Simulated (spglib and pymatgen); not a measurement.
Space group P3m1 (No. 156); a = b = 4.354 Å, c = 6.882 Å, α = β = 90.00°, γ = 120.00°

```tsv
atom	site	symmetry	x	y	z
Tb	1b	3m.	0.3333	0.6667	0.9891
Cu	1c	3m.	0.6667	0.3333	0.3609
Te	1c	3m.	0.6667	0.3333	0.7418
Te	1a	3m.	0.0000	0.0000	0.2662
```

### Question
Do the factor-group analysis of the Γ-point phonons.

### Answer
Point group 3m, 4 atoms in the primitive cell, 12 modes. Γ = 4A1 + 4E. Acoustic: A1 + E. IR active: 3A1 + 3E. Raman active: 3A1 + 3E. Silent: none. (Labels as in phonopy's character tables, standard setting.)

Structure: Materials Project mp-1173103, relaxed with DFT. Analysis: spglib and pymatgen, 0.01 Å.
